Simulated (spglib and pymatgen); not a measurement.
# BiPd3 in Fm-3m

Space group Fm-3m (No. 225); a = b = c = 6.5262 Å, α = β = γ = 90.00°

```
atom  site  symmetry       x       y       z
----  ----  --------  ------  ------  ------
Bi      4b      m-3m  0.5000  0.5000  0.5000
Pd      8c      -43m  0.2500  0.2500  0.2500
Pd      4a      m-3m  0.0000  0.0000  0.0000
```

**Question.** Describe the stacking of atomic layers parallel to (110) and the surface mesh of an ideal cut.

**Answer.** Surface mesh 4.615 Å × 6.526 Å, angle 90.0°, area 30.12 Å². The stacking repeats (up to a lateral shift) every 2.307 Å. Layers (atoms within 0.1 Å grouped), per mesh:

```json
[
 {"layer": "1", "height (Å)": "0.00", "atoms": "Bi Pd3", "gap to next (Å)": "2.31"}
]
```

Structure: Materials Project mp-1227285, relaxed with DFT. (spglib and pymatgen; tolerance 0.01 Å.)
